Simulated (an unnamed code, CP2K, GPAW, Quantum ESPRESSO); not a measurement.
## CoAgO₂ (P1, 8 atoms in the cell) computed with different codes at matched settings

Self-consistent single point, at a second geometry (lattice scaled by 0.98). First geometry:

```
CoAgO2
1.0
    2.86152     0.00000     0.00000
   -1.43076     2.47815     0.00000
    0.00000     0.00000    12.28569
Co Ag O
2 2 4
Direct
  0.00153   0.98902   0.99820
  0.03215   0.02227   0.49548
  0.68736   0.34028   0.75363
  0.31118   0.65315   0.24952
  0.67104   0.36091   0.57886
  0.34046   0.66906   0.43044
  0.31234   0.65170   0.07399
  0.64395   0.31361   0.91987
```

Shared settings, as the unnamed code writes them: kpoints.mp_grid.grid = 6 6 2; scf.occupations.method = fixed. Potentials and cutoffs stand in the table.

| code | model | ΔF from the first geometry (meV/atom) | pressure (GPa) | largest force (eV/Å) | gap on the mesh (eV) | cutoff |
|---|---|---|---|---|---|---|
| Quantum ESPRESSO | LDA (PZ), PSlibrary PAW (LDA) pseudopotentials | -0.2 | 5.97 | 3.905 | 0.190 | 55 Ry |
| GPAW | LDA (Perdew-Wang 92), GPAW PAW datasets LDA (gpaw-data 1.0.1) | 0.2 | – | 3.910 | 0.193 | 900 eV |
| unnamed code | LDA (PW92), PAW files made with PBE | -6.4 | 4.69 | 3.795 | 0.190 | default |
| CP2K | LDA (Pade form), GPW, DZVP-MOLOPT-SR-GTH basis, GTH-PADE potentials (GTH_POTENTIALS) | 2.0 | 7.67 | 3.939 | 0.204 | grid 600 Ry |

For Quantum ESPRESSO (by 0.5 GPa) the energy change implies a higher mean pressure, against the two pressures, than for the other programs: a sign of finite-basis (Pulay) stress.

Size of the force on each atom (eV/Å): Sizes of forces hide their directions.

```json
[
 {"code": "Quantum ESPRESSO", "Co1": "1.803", "Co2": "3.905", "Ag3": "1.330", "Ag4": "0.275", "O5": "1.108", "O6": "3.359", "O7": "0.999", "O8": "1.190"},
 {"code": "GPAW", "Co1": "1.806", "Co2": "3.910", "Ag3": "1.231", "Ag4": "0.244", "O5": "1.117", "O6": "3.509", "O7": "1.088", "O8": "1.076"},
 {"code": "unnamed code", "Co1": "1.729", "Co2": "3.795", "Ag3": "1.258", "Ag4": "0.250", "O5": "1.073", "O6": "3.235", "O7": "0.952", "O8": "1.133"},
 {"code": "CP2K", "Co1": "1.794", "Co2": "3.939", "Ag3": "1.343", "Ag4": "0.287", "O5": "1.116", "O6": "3.332", "O7": "0.969", "O8": "1.235"}
]
```

A dash marks a value that a program does not give, or that is left out as unsure.

Gaps are read on the mesh.

On the unnamed code's run: spin polarisation is off, so a magnetic state, if there is one, cannot be reached.

The spread over the programs that give each value: ΔF from the first geometry within 8.4 meV/atom; pressure within 2.98 GPa; largest force within 0.144 eV/Å; gap on the mesh within 0.014 eV.

CP2K uses small atom-centred bases, whose incompleteness enters pressures, forces and empty levels differently from a plane-wave cutoff. The unnamed code's pressure is given at a fixed set of plane waves, as the other plane-wave codes print theirs; with its correction for the finite basis it is 5.30 GPa (the shift of 0.61 GPa shows how far the cutoff is from converged). The pressure of GPAW is left out: its cutoff lies under the one at which its stress was checked. The same LDA comes in different parametrisations, which differ slightly. In the pressure, CP2K (by 2.34) lies more than 1 GPa from the median of the plane-wave programs.

The starting cell comes from a database of computed structures (which also holds hypothetical and non-ambient phases and stackings), without a prior relaxation at this level. Its atoms were displaced at random from the sites of space group no. 194. For this run, on top of that: lattice scaled by 0.98.

Keys are those of the unnamed code.
